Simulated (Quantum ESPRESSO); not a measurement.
Output of a Quantum ESPRESSO run (abridged):

```
     Message from routine setup:
     using ibrav=0 with symmetry is DISCOURAGED, use correct ibrav instead
     G-vector sticks info
     --------------------
     sticks:   dense  smooth     PW     G-vecs:    dense   smooth      PW
     Sum         703     571    187                12387     8873    1639

     bravais-lattice index     =            0
     lattice parameter (alat)  =       7.1807  a.u.
     unit-cell volume          =     261.8113 (a.u.)^3
     number of atoms/cell      =            3
     number of atomic types    =            2
     number of electrons       =        26.00
     number of Kohn-Sham states=           17
     kinetic-energy cutoff     =      40.0000  Ry
     charge density cutoff     =     200.0000  Ry
     scf convergence threshold =      1.0E-09
     mixing beta               =       0.7000
     number of iterations used =            8  plain     mixing
     Exchange-correlation= SLA  PW   PSX  PSC
                           (   1   4  10   8   0   0   0)

     crystal axes: (cart. coord. in units of alat)
               a(1) = (   0.000000   0.707107   0.707107 )
               a(2) = (   0.707107   0.000000   0.707107 )
               a(3) = (   0.707107   0.707107   0.000000 )

     reciprocal axes: (cart. coord. in units 2 pi/alat)
               b(1) = ( -0.707107  0.707107  0.707107 )
               b(2) = (  0.707107 -0.707107  0.707107 )
               b(3) = (  0.707107  0.707107 -0.707107 )

     ./cd_pbesol_v1.uspp.F.UPF
     Pseudo is Ultrasoft + core correction, Zval = 12.0
     Using radial grid of  889 points,  6 beta functions with:
     Q(r) pseudized with  6 coefficients,  rinner =    1.000   1.000   1.000
                                                       1.000   1.000

     ./f_pbesol_v1.4.uspp.F.UPF
     Pseudo is Ultrasoft, Zval =  7.0
     Using radial grid of  799 points,  4 beta functions with:
     Q(r) pseudized with  8 coefficients,  rinner =    0.950   0.950   0.950

     atomic species   valence    mass     pseudopotential
     Cd               12.00   112.41400     Cd( 1.00)
     F                 7.00    18.99840     F ( 1.00)

      8 Sym. Ops. (no inversion) found

   Cartesian axes

     site n.     atom                  positions (alat units)
         1        Cd     tau(   1) = (   0.0000000   0.0000000   0.0131578  )
         2        F      tau(   2) = (   0.3535534   0.3535534   0.3535534  )
         3        F      tau(   3) = (   1.0606602   1.0606602   1.0606602  )

     number of k points=    59  Fermi-Dirac smearing, width (Ry)=  0.0015
                       cart. coord. in units 2pi/alat
        k(    1) = (   0.0000000   0.0000000   0.0000000), wk =   0.0039062
        k(    2) = (   0.0883883   0.0883883  -0.0883883), wk =   0.0312500
        k(    3) = (   0.1767767   0.1767767  -0.1767767), wk =   0.0312500
   [... 56 lines left out ...]

     Dense  grid:    12387 G-vectors     FFT dimensions: (  36,  36,  36)

     Smooth grid:     8873 G-vectors     FFT dimensions: (  30,  30,  30)

     Initial potential from superposition of free atoms

     starting charge      25.5000, renormalised to      26.0000

     negative rho (up, down):  1.990E-02 0.000E+00

     Self-consistent Calculation

     iteration #  1     ecut=    40.00 Ry     beta= 0.70
     Davidson diagonalization with overlap
     ethr =  1.00E-02,  avg # of iterations =  2.8

     Threshold (ethr) on eigenvalues was too large:
     Diagonalizing with lowered threshold

     Davidson diagonalization with overlap
     ethr =  3.61E-04,  avg # of iterations =  1.5

     negative rho (up, down):  1.985E-02 0.000E+00

     total energy              =    -211.63541929 Ry
     estimated scf accuracy    <       0.09178669 Ry

     iteration #  2     ecut=    40.00 Ry     beta= 0.70
     Davidson diagonalization with overlap
     ethr =  3.53E-04,  avg # of iterations =  2.1

     negative rho (up, down):  2.008E-02 0.000E+00

     total energy              =    -211.65108733 Ry
     estimated scf accuracy    <       0.09292781 Ry

     iteration #  3     ecut=    40.00 Ry     beta= 0.70
     Davidson diagonalization with overlap
     ethr =  3.53E-04,  avg # of iterations =  2.0

     negative rho (up, down):  2.013E-02 0.000E+00

     total energy              =    -211.67059807 Ry
     estimated scf accuracy    <       0.00116051 Ry

   [... 3 blocks of this kind left out ...]

     iteration #  7     ecut=    40.00 Ry     beta= 0.70
     Davidson diagonalization with overlap
     ethr =  1.56E-09,  avg # of iterations =  2.2

     negative rho (up, down):  2.016E-02 0.000E+00

     total energy              =    -211.67075580 Ry
     estimated scf accuracy    <          2.5E-09 Ry

     iteration #  8     ecut=    40.00 Ry     beta= 0.70
     Davidson diagonalization with overlap
     ethr =  9.80E-12,  avg # of iterations =  7.5

     negative rho (up, down):  2.016E-02 0.000E+00

     End of self-consistent calculation

          k = 0.0000 0.0000 0.0000 (  1139 PWs)   bands (ev):

   -16.0167 -14.8637  -0.8818  -0.8818  -0.8755   0.4087   0.4158   3.7252
     3.7252   3.7360   4.3007   4.3007   4.3042   7.6836  17.2735  17.2820
    17.2820

          k = 0.0884 0.0884-0.0884 (  1128 PWs)   bands (ev):

   -15.9650 -14.9088  -0.8251  -0.8208  -0.7002   0.3893   0.3956   3.2446
     3.6264   3.6325   4.1656   4.3036   4.3151   8.2800  16.5591  17.5177
    17.5181

   [... 57 blocks of this kind left out ...]

     the Fermi energy is     6.0547 ev

!    total energy              =    -211.67075581 Ry
     estimated scf accuracy    <          4.1E-10 Ry
     smearing contrib. (-TS)   =       0.00000000 Ry
     internal energy E=F+TS    =    -211.67075581 Ry

     The total energy is F=E-TS. E is the sum of the following terms:
     one-electron contribution =     -59.50418088 Ry
     hartree contribution      =      51.69856766 Ry
     xc contribution           =     -57.57979337 Ry
     ewald contribution        =    -146.28534922 Ry

     convergence has been achieved in   8 iterations

     negative rho (up, down):  2.016E-02 0.000E+00

     Forces acting on atoms (cartesian axes, Ry/au):

     atom    1 type  1   force =     0.00000000    0.00000000   -0.01035765
     atom    2 type  2   force =     0.00000000    0.00000000    0.00517883
     atom    3 type  2   force =     0.00000000    0.00000000    0.00517883

     Total force =     0.012685     Total SCF correction =     0.000120

     negative rho (up, down):  2.016E-02 0.000E+00
          total   stress  (Ry/bohr**3)                   (kbar)     P=        7.02
   0.00005019   0.00000000  -0.00000000            7.38        0.00       -0.00
   0.00000000   0.00005019   0.00000000            0.00        7.38        0.00
  -0.00000000   0.00000000   0.00004276           -0.00        0.00        6.29

   JOB DONE.
```

What input produced this log?

Other spellings and defaults could give the same log, and not every line can be read from it. The input that was run (DFT, PBEsol, plane waves, GBRV 1.5 ultrasoft (PBESOL) pseudopotentials):

```fortran
&control
 calculation = 'scf',
 prefix = 'scf',
 outdir = './tmp/',
 pseudo_dir = './',
 tprnfor = .true.,
 tstress = .true.,
/
&system
 ibrav = 0,
 nat = 3,
 ntyp = 2,
 ecutwfc = 40,
 ecutrho = 200,
 occupations = 'smearing',
 smearing = 'fd',
 degauss = 0.00147,
/
&electrons
 conv_thr = 1.0d-9,
/
ATOMIC_SPECIES
Cd   112.4140  cd_pbesol_v1.uspp.F.UPF
F     18.9984  f_pbesol_v1.4.uspp.F.UPF
CELL_PARAMETERS angstrom
   0.00000000     2.68691500     2.68691500
   2.68691500     0.00000000     2.68691500
   2.68691500     2.68691500     0.00000000
ATOMIC_POSITIONS bohr
Cd    0.00000000    0.00000000    0.09448274
F     2.53876673    2.53876673    2.53876673
F     7.61630020    7.61630020    7.61630020
K_POINTS automatic
8 8 8  0 0 0
```

The starting cell has typed, rounded lattice constants, without a prior relaxation at this level. Its lattice was rescaled by up to half a per cent. One atom was moved a little off its site on purpose.
